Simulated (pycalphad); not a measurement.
All values are pycalphad results on the COST 507 light-alloy database (1999) (1 atm), not direct measurements. No gas phase is included, though pure Al would boil below 2850 K. The database dates from 1999; later assessments differ in places, in temperatures and in the compounds included. Amounts are mole fractions of atoms. Diffusion is slow at the low end, where real alloys seldom reach equilibrium.

Problem. Give the equilibrium state of Ta-3.8Al (at.%) at 1450 K.

Solution. bcc, fraction 0.997, with 3.7 Al at.%; SIGMA, fraction 0.003, with 26.9 Al at.%.

Problem. Give the equilibrium state of Ta-3.8Al (at.%) at 2850 K.

Solution. bcc, fraction 0.958, with 3.0 Al at.%; liquid, fraction 0.042, with 21.1 Al at.%.

Database names, with the compositions (at.%) that they take in these runs: SIGMA: Ta 73 Al 27.
